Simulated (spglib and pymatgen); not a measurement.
## Tc₃Ru in P6₃/mmc

Space group P6₃/mmc (No. 194); a = b = 5.476 Å, c = 4.330 Å, α = β = 90.00°, γ = 120.00°

```json
[
 {"atom": "Tc", "site": "6h", "symmetry": "mm2", "x": "0.1640", "y": "0.3280", "z": "0.2500"},
 {"atom": "Ru", "site": "2d", "symmetry": "-6m2", "x": "0.6667", "y": "0.3333", "z": "0.2500"}
]
```

### Question
Generate every atomic position in the conventional cell.

### Answer
8 atoms, in fractional coordinates:

| atom | x | y | z |
|---|---|---|---|
| Tc | 0.1640 | 0.3280 | 0.2500 |
| Tc | 0.1640 | 0.8360 | 0.2500 |
| Tc | 0.3280 | 0.1640 | 0.7500 |
| Tc | 0.6720 | 0.8360 | 0.2500 |
| Tc | 0.8360 | 0.1640 | 0.7500 |
| Tc | 0.8360 | 0.6720 | 0.7500 |
| Ru | 0.3333 | 0.6667 | 0.7500 |
| Ru | 0.6667 | 0.3333 | 0.2500 |

Coordinates from mp-861630 of the Materials Project (computed, not measured). (spglib and pymatgen; tolerance 0.01 Å.)
